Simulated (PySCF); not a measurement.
Bonds broken one at a time in the series SiH2(OH)-X. Isolated molecules, 0 K electronic values unless said otherwise. One relaxed conformer stands for each flexible species; it need not be the lowest. Strings in code marks are SMILES.

The numbers are results of PBE0-D4/def2-TZVP (PySCF), not measurements. 

A: radical fragment (`[Br]`)
B: radical fragment (`[SiH2]Cl`)
C: radical fragment (`O[SiH2]`)
D: radical fragment (`N#C[SiH2]`)
E: radical fragment (`CS[SiH2]`)
F: radical fragment (`CN(C)[SiH2]`)

**Question.** Which member has the lowest highest occupied spin orbital?

**Answer.** A (-8.76 eV); next is D (-7.21 eV).
